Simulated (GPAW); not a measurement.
GPAW run on CdTe (R3m, 2 atoms in the cell): self-consistent single point.

Method: PBE, GPAW PAW datasets PBE (gpaw-data 1.0.1) (plane waves; GPAW).

```xyz
2
Lattice="0.0000 3.2497 3.2497 3.2497 0.0000 3.2497 3.2497 3.2497 0.0000" Properties=species:S:1:pos:R:3 pbc="T T T"
Cd     0.0289     0.0289     0.0289
Te     1.6249     1.6249     1.6249
```

Reference input (self-consistent single point, DFT PBE, plane waves, GPAW PAW datasets PBE (gpaw-data 1.0.1)): mode = pw; ecut = 550 eV; xc = PBE; kpts = 3 3 3; mesh shift (steps) = 0 0 0; occupations.name = fermi-dirac; occupations.width = 0.05 eV; nbands = -6; convergence.density = 1e-05 e/electron; convergence.energy = 1e-05 eV/electron; convergence.bands = -4; symmetry.symmorphic = false. This run's input differs from it in these lines:

```diff
@@ -12,3 +12,3 @@
 
-calc = GPAW(mode={'name': 'pw', 'ecut': 550},
+calc = GPAW(mode={'name': 'pw', 'ecut': 250},
             xc='PBE',
```

Output (repeated stretches shortened):

```
     iter     time        total  log10-change:
                         energy   eigst   dens
iter:   1 --:--:--    -4.480312   +0.09
iter:   2 --:--:--    -4.430484   -1.49  -1.20
iter:   3 --:--:--    -4.224735   -1.60  -1.23
iter:   4 --:--:--    -4.225427   -3.14  -1.59
iter:   5 --:--:--    -4.244108   -2.25  -1.63
iter:   6 --:--:--    -4.215249   -3.06  -2.16
iter:   7 --:--:--    -4.212266   -3.34  -2.49
iter:   8 --:--:--    -4.212086   -5.03  -2.77
iter:   9 --:--:--    -4.211967   -5.22  -3.21
iter:  10 --:--:--    -4.211966c  -5.96  -3.48
iter:  11 --:--:--    -4.211964c  -6.37  -3.84
iter:  12 --:--:--    -4.211964c  -7.72c -4.16
iter:  13 --:--:--    -4.211964c  -7.33  -4.17
iter:  14 --:--:--    -4.211964c  -8.19c -4.27
iter:  15 --:--:--    -4.211964c  -8.09c -4.41
iter:  16 --:--:--    -4.211964c  -8.45c -4.55
iter:  17 --:--:--    -4.211964c  -8.04c -4.60
iter:  18 --:--:--    -4.211964c  -9.60c -4.99
iter:  19 --:--:--    -4.211964c  -9.31c -5.02c
Converged after 19 iterations.

Dipole moment: (-5.109885, -5.109885, -5.109885) |e|*Ang

Energy contributions relative to reference atoms: (reference = -336963.801770)

Kinetic:        +30.416358
Potential:      -27.845708
External:        +0.000000
XC:              -7.406622
Entropy (-ST):   -0.000129
Local:           +0.624071
SIC:             +0.000000
--------------------------
Free energy:     -4.212028
Extrapolated:    -4.211964

Showing only first 2 kpts
 Kpt  Band  Eigenvalues  Occupancy
  0     7      3.77099    1.99793
  0     8      3.77099    1.99793
  0     9      4.41800    0.00461
  0    10      8.24984    0.00000

  1     7      1.15393    2.00000
  1     8      2.40170    2.00000
  1     9      6.69267    0.00000
  1    10      8.79668    0.00000

Fermi level: 4.11453

Gap: 0.647 eV
Transition (v -> c):
  (s=0, k=0, n=8, [0.00, 0.00, 0.00]) -> (s=0, k=0, n=9, [0.00, 0.00, 0.00])
No difference between direct/indirect transitions
Energy (eV): -4.211964

Forces in eV/Ang:
  0 Cd   -0.13849   -0.13849   -0.13849
  1 Te    0.13874    0.13874    0.13874

Stress tensor:
    -0.014566    -0.002625    -0.002625
    -0.002625    -0.014566    -0.002625
    -0.002625    -0.002625    -0.014566
Stress (GPa, Voigt): [-2.3337 -2.3337 -2.3337 -0.4205 -0.4205 -0.4205]
```

The run converged in 19 iterations. GPAW prints stress with tension positive. Against the reference run the free energy rises by 298 meV/atom, the pressure goes from 2.62 to 2.33 GPa, the largest force moves little (0.245 to 0.240 eV/Å) and the gap on the mesh goes from 0.687 to 0.647 eV.

The starting cell has typed, rounded lattice constants, without a prior relaxation at this level. Its lattice was rescaled by up to half a per cent. One atom was moved a little off its site on purpose. Spin-orbit coupling is off.
